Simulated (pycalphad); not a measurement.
# Effect of Y content in Cu-Y

All values are pycalphad results on the COST 507 light-alloy database (1999) (1 atm), not direct measurements. The data set is of 1999 and partly superseded. Amounts are mole fractions of atoms.

**Question.** One of these alloys has its liquidus at 1083 °C, its solidus at 880 °C, and holds fcc 0.99, CU6Y 0.01 at 427 °C. Which?
(A) Cu-0.16Y (at.%)
(B) Cu-0.63Y (at.%)
(C) Cu-0.84Y (at.%)

**Answer.** A, Cu-0.16Y (at.%). The others: Cu-0.63Y (at.%), liquidus 1077, solidus 880; Cu-0.84Y (at.%), liquidus 1074, solidus 880

Database names, with the compositions (at.%) that they take in these runs: CU6Y: Cu 85-87 Y 13-15.
